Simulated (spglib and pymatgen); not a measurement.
Space group I4₁32 (No. 214); a = b = c = 11.7478 Å, α = β = γ = 90.00°

```csv
atom,site,symmetry,x,y,z
Pr,24g,..2,0.1084,0.3584,0.1250
B,8a,.32,0.1250,0.1250,0.1250
Br,24h,..2,0.1163,0.1337,0.6250
```

Task: How many optical modes are there at Γ, of which symmetry, and which show in IR and Raman spectra?

Result: Point group 432, 28 atoms in the primitive cell, 84 modes. Γ = 2A1 + 5A2 + 7E + 12T1 + 9T2. Acoustic: T1. IR active: 11T1. Raman active: 2A1 + 7E + 9T2. Silent: 5A2. (Labels as in phonopy's character tables, standard setting.)

The structure is the DFT-relaxed one (GGA, GGA+U or r2SCAN) of Materials Project entry mp-1209395. Worked out with spglib and pymatgen to 0.01 Å.
